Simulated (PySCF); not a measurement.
**Worked example: chemical shift, span and skew from a shielding tensor**

CH5AlAsFO, SMILES [AsH2][Al]([F])[O]C. Atoms are numbered in the order given.

```xyz
10

Al    -0.1817     0.5696    -0.3861
As     0.5497    -0.8007     1.4645
H     -0.5803    -1.7934     1.1810
H     -0.3112     0.0154     2.4319
F     -0.2700     2.2298    -0.2315
O     -0.5123    -0.1413    -1.8789
C     -0.8926     0.1801    -3.1867
H     -0.1360    -0.1803    -3.9063
H     -1.8507    -0.3077    -3.4405
H     -1.0148     1.2683    -3.3394
```
Charge 0, spin multiplicity 1.

The structure is a stationary point at B3LYP-D3(BJ)/def2-SVP. The structure was generated by enumeration; whether it is a known compound was not checked. Other conformers were not sampled.

GIAO shieldings from PySCF with HF/pcSseg-1, non-relativistic, no solvent. The symmetric part of the tensor of F5 has the principal values 280.4, 355.1, 446.1 ppm. The same nucleus in CFCl3 has σ = 238.5 ppm at this level (PySCF, at its B3LYP-D3(BJ)/def2-TZVP geometry).

Problem. Work out the isotropic shielding, the ¹⁹F shift against CFCl3, the span and the skew.

Solution. 
σ(iso) = (σ11 + σ22 + σ33)/3 = 360.5 ppm. δ = σ(ref) − σ(iso) = 238.5 − (360.5) = -122.0 ppm.
Span Ω = σ33 − σ11 = 165.7 ppm. Skew κ = 3(σ(iso) − σ22)/Ω = 0.10. Tumbling in solution averages the tensor to δ; in a static solid the shielding alone would spread this spin-1/2 line over Ω.
